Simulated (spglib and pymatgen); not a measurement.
Simulated powder pattern, Co Kα, λ = 1.79026 Å (kinematic, ideal powder, no thermal factors, no anomalous dispersion; the 14 strongest lines at most, above 1 %, up to 2θ = 90°):

```
2θ (°)  I/Imax (%)
------  ----------
16.86           66
19.49           25
27.70           26
32.61           28
34.10           65
39.58          100
44.48           12
48.99           11
52.18           17
57.21           68
60.10           16
68.31           24
71.80           23
85.24           12
```

To which candidate does the pattern belong?
A. Rb2TeBr6, Fm-3m (No. 225), a = b = c = 10.8517 Å, α = β = γ = 90.00°
B. Rb2PdBr6, Fm-3m (No. 225), a = b = c = 10.4809 Å, α = β = γ = 90.00°
C. Rb3TlBr6, Fm-3m (No. 225), a = b = c = 11.8715 Å, α = β = γ = 90.00°
D. Rb2WBr6, Fm-3m (No. 225), a = b = c = 10.5758 Å, α = β = γ = 90.00°

D, Rb2WBr6, Fm-3m (No. 225), a = b = c = 10.5758 Å, α = β = γ = 90.00°

Other candidates: Rb3TlBr6, DFT-relaxed, Materials Project mp-1114103; Rb2PdBr6, DFT-relaxed, Materials Project mp-28084; Rb2TeBr6, DFT-relaxed, Materials Project mp-23383.

Coordinates from mp-29481 of the Materials Project (computed, not measured). By spglib and pymatgen, symprec 0.01 Å.
